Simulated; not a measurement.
A self-consistent single point of BaS (Fm-3m, 2 atoms in the cell) with the unnamed code.

Level of theory: PBE0, default PAW files made with PBE (plane waves; the unnamed code).

```xyz
2
Lattice="0.0000 3.3053 3.3053 3.3053 0.0000 3.3053 3.3053 3.3053 0.0000" Properties=species:S:1:pos:R:3 pbc="T T T"
Ba     0.0000     0.0000     0.0000
S      3.3053     3.3053     3.3053
```

Reference input (self-consistent single point, DFT, PBE0, plane waves, default PAW files made with PBE): basis.ecutwfc = 420 eV; kpoints.mp_grid.grid = 5 5 5; hamiltonian.xc = pbe0; hamiltonian.pseudopotentials = {kind: paw} (the program's default PAW files); scf.occupations.method = gaussian; scf.occupations.width = 0.01 eV. This run's input differs from it in these lines:

Input for the unnamed code:
```diff
@@ -11,3 +11,3 @@
 kpoints:
-  mp_grid: { grid: [5, 5, 5] }
+  mp_grid: { grid: [3, 3, 3] }
 hamiltonian:
```

The program printed (abridged):

```
   [... inner SCF lines left out ...]
SCF 1 stopped early in 2 iterations: F = -6855.784496 eV  dr2 = 2.75e-5
Functional: x = 0.75 pbe(κ = 0.804, μ = 0.2195149727645171) + 0.25 exact, c = pbe(β = 0.06672455060314922)
Exchange kernel: α = 0.2500, full range, Wigner–Seitz truncation, v(0) = 5410.9803 eV·Å³, q-mesh 3×3×3, nearest image of the exchange supercell L = 14.02 Å, …
SCF 2 stopped early in 6 iterations: F = -6860.539804 eV  dr2 = 2.08e-6
hybrid outer 1: dexx = +6.001e-3 eV, tail = 7.41e-6 eV
Exchange kernel: α = 0.2500, full range, Wigner–Seitz truncation, v(0) = 5410.9803 eV·Å³, q-mesh 3×3×3, nearest image of the exchange supercell L = 14.02 Å, …
SCF 3 converged in 3 iterations: F = -6860.539808 eV  dr2 = 8.80e-9
hybrid outer 2: dexx = +1.434e-7 eV, tail = 2.20e-8 eV, Δε = 1.02e-3 eV (about 6.47e-5 eV left of the loop's levels)
hybrid SCF converged: 2 outer / 9 inner (+2 warm-up), last move |dexx| = 1.43e-7 eV, tail = 2.20e-8 eV
Stability not checked (fock_operator)
Free energy (F): -6860.539808 eV
Frozen-core exchange: fock
Internal energy: -6860.539808 eV  (E = F + TS)
E sigma→0 (E₀):  -6860.539808 eV
Fermi energy:    5.996330 eV
--- Forces (eV/Å), atoms counted from 1 ---
  atom   1  Ba    -0.00000000     0.00000000     0.00000000
  atom   2  S      0.00000000    -0.00000000     0.00000000
--- Stress (GPa, compression-positive) ---
       -3.296992      -0.000000      -0.000000
       -0.000000      -3.296992       0.000000
        0.000000       0.000000      -3.296992
  P = ⅓ Tr σ = -3.2970 GPa (-32.970 kbar)
  The stress holds the Pulay correction. Without it, at fixed plane waves, as pw.x and ABINIT print it: P = -3.3023 GPa
```

The run converged, with 11 iterations in all over 3 SCF loops. Against the reference run the free energy rises by 8.2 meV/atom, the pressure hardly changes (-3.38 to -3.30 GPa) and the gap on the mesh goes from 4.039 to 4.243 eV.

The starting cell comes from a database of computed structures (which also holds hypothetical and non-ambient phases and stackings), without a prior relaxation at this level. Its lattice was rescaled by a random factor within 2.5 % of one. With a pressure of about -3 GPa the cell is away from its equilibrium volume at this level. The unnamed code's pressure includes its estimate of the finite-basis (Pulay) stress. Another mesh or the band path of this cell gives a smaller gap, so this value is not converged in the mesh.
